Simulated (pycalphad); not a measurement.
# Phase fractions of W-7Al (wt.%)

All values are pycalphad results on the COST 507 light-alloy database (1999) (1 atm), not direct measurements. No gas phase is included, though pure Al would boil below 3050 K. The data set is of 1999 and partly superseded. Phase fractions are per mole of atoms. Kinetics are ignored, which matters at the lower temperatures.

```csv
T (K),liquid,bcc,AL2W,AL7W3,AL4W
3050,0.573,0.427,-,-,-
2950,0.540,0.460,-,-,-
2850,0.514,0.486,-,-,-
2750,0.491,0.509,-,-,-
2650,0.473,0.527,-,-,-
2550,(withheld),(withheld),-,-,-
2450,0.441,0.559,-,-,-
2350,0.427,0.573,-,-,-
2250,0.413,0.587,-,-,-
2150,0.399,0.601,-,-,-
2050,0.385,0.615,-,-,-
1950,0.369,0.631,-,-,-
1850,-,0.585,0.415,-,-
1750,-,0.600,0.400,-,-
1650,-,0.622,0.378,-,-
1550,-,0.716,-,-,0.284
1450,-,0.697,-,-,0.303
1350,-,(withheld),-,-,(withheld)
1250,-,0.667,-,-,0.333
1150,-,0.655,-,-,0.345
1050,-,0.644,-,-,0.356
950,-,0.633,-,-,0.367
850,-,0.623,-,-,0.377
750,-,0.614,-,-,0.386
650,-,0.606,-,-,0.394
550,-,0.597,-,-,0.403
```

Question: What belongs in the gaps?

Answer: 
- 2550, liquid: 0.456
- 2550, bcc: 0.544
- 1350, bcc: 0.681
- 1350, AL4W: 0.319

Database names, with the compositions (at.%) that they take in these runs: AL2W: Al 67 W 33; AL7W3: Al 70 W 30; AL4W: Al 80 W 20.
